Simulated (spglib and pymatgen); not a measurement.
## HfI3 in P6₃/mcm

Space group P6₃/mcm (No. 193); a = b = 7.6280 Å, c = 6.4695 Å, α = β = 90.00°, γ = 120.00°

```
atom  site  symmetry       x       y       z
----  ----  --------  ------  ------  ------
Hf      2b      -3.m  0.0000  0.0000  0.0000
I       6g       m2m  0.3135  0.3135  0.7500
```

Task: List all atoms of the conventional cell.

Result: 8 atoms, in fractional coordinates:

| atom | x | y | z |
|---|---|---|---|
| Hf | 0.0000 | 0.0000 | 0.0000 |
| Hf | 0.0000 | 0.0000 | 0.5000 |
| I | 0.0000 | 0.3135 | 0.2500 |
| I | 0.0000 | 0.6865 | 0.7500 |
| I | 0.3135 | 0.0000 | 0.2500 |
| I | 0.3135 | 0.3135 | 0.7500 |
| I | 0.6865 | 0.0000 | 0.7500 |
| I | 0.6865 | 0.6865 | 0.2500 |

Structure: Materials Project mp-568002, relaxed with DFT. Worked out with spglib and pymatgen to 0.01 Å.
